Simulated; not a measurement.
Space group Fm-3m (No. 225); a = 5.688 Å, b = 5.688 Å, c = 5.688 Å, α = 90.00°, β = 90.00°, γ = 90.00°

```tsv
atom	site	symmetry	x	y	z
Rh	4a	m-3m	0.0000	0.0000	0.0000
Si	8c	-43m	0.2500	0.2500	0.2500
```

In the conventional cell, repeated periodically, the Si atom at (0.2500, 0.2500, 0.2500) of the first cell is replaced by Sc; no atom relaxes.

Problem. Which space group has the crystal after this change?

Solution. Cubic, point group -43m (order 24, from 48), Pearson symbol cP12. Sites in one of the equivalent settings:

Space group P-43m (No. 215); a = 5.6885 Å, b = 5.6885 Å, c = 5.6885 Å, α = 90.00°, β = 90.00°, γ = 90.00°

```tsv
atom	site	symmetry	x	y	z
Rh	4e	.3m	0.7500	0.7500	0.7500
Si	3c	-42.m	0.0000	0.5000	0.5000
Si	3d	-42.m	0.0000	0.0000	0.5000
Sc	1a	-43m	0.0000	0.0000	0.0000
Si	1b	-43m	0.5000	0.5000	0.5000
```

Relaxed structure: PBE, not spin-polarised, no dispersion term. These elements were put into this structure type; it need not be a real phase. Worked out with spglib and pymatgen to 0.01 Å.
